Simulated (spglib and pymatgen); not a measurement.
Ho$_{6}$ReO$_{12}$ in R-3

```cif
data_Ho18O36Re3
_chemical_formula_sum 'Ho18 Re3 O36'
_space_group_name_H-M_alt 'R-3 :H'
_space_group_IT_number 148
_space_group_name_Hall '-R 3'
_cell_length_a 9.71072
_cell_length_b 9.71072
_cell_length_c 9.23701
_cell_angle_alpha 90.000
_cell_angle_beta 90.000
_cell_angle_gamma 120.000
loop_
_atom_site_label
_atom_site_type_symbol
_atom_site_symmetry_multiplicity
_atom_site_Wyckoff_symbol
_atom_site_fract_x
_atom_site_fract_y
_atom_site_fract_z
_atom_site_occupancy
Ho1 Ho 18 f 0.12088 0.41285 0.02320 1
Re1 Re 3 a 0.00000 0.00000 0.00000 1
O1 O 18 f 0.18589 0.03785 0.11115 1
O2 O 18 f 0.11064 0.63434 0.06645 1
```

**Question.** State what symmetry allows for the dielectric, piezoelectric and elastic tensors.

**Answer.** 
- Point group: -3
- Centre of inversion: yes
- Chiral (Sohncke) group: no
- Spontaneous polarisation: forbidden
- Dielectric tensor: 2 independent; non-zero ε11, ε22, ε33
- Piezoelectric tensor: all zero
- Elastic tensor: 7 independent; non-zero C11, C12, C13, C14, C15, C22, C23, C24, C25, C33, C44, C46, C55, C56, C66

(Cartesian frame: a along x, b in the xy plane; Voigt indices.)

The structure is the DFT-relaxed one (GGA, GGA+U or r2SCAN) of Materials Project entry mp-753766. Analysis: spglib and pymatgen, 0.01 Å.
